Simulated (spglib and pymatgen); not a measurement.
A powder of Tm₅Ni₂Sb is tetragonal.

Simulated powder pattern, Fe Kα, λ = 1.93735 Å (kinematic, ideal powder, no thermal factors, no anomalous dispersion; the 18 strongest lines at most, above 1 %, up to 2θ = 90°):

| 2θ (°) | I/Imax (%) |
|---|---|
| 34.79 | 36 |
| 40.59 | 38 |
| 42.73 | 100 |
| 43.00 | 13 |
| 46.19 | 40 |
| 48.38 | 67 |
| 52.43 | 5.2 |
| 55.87 | 17 |
| 65.27 | 6.7 |
| 66.70 | 5.1 |
| 70.64 | 11 |
| 70.83 | 10 |
| 72.17 | 10 |
| 72.49 | 14 |
| 73.19 | 16 |
| 74.10 | 5.5 |
| 77.17 | 25 |
| 89.12 | 4.8 |

Question: What lattice and cell parameters give these lines?

Answer: Centring I, a = 7.4755 Å, b = 7.4755 Å, c = 13.1577 Å, α = 90.00°, β = 90.00°, γ = 90.00°. Lines: 34.79° (211), 40.59° (114), 42.73° (213), 43.00° (220), 46.19° (204), 48.38° (310), 52.43° (006), 55.87° (215), 65.27° (411), 66.70° (330), 70.64° (413), 70.83° (420), 72.17° (008), 72.49° (217), 73.19° (404), 74.10° (316), 77.17° (334), 89.12° (521). The structure behind the pattern has space group I4/mcm (No. 140); the lines alone need not fix it.

The structure is the DFT-relaxed one (GGA, GGA+U or r2SCAN) of Materials Project entry mp-1207984. Analysis: spglib and pymatgen, 0.01 Å.
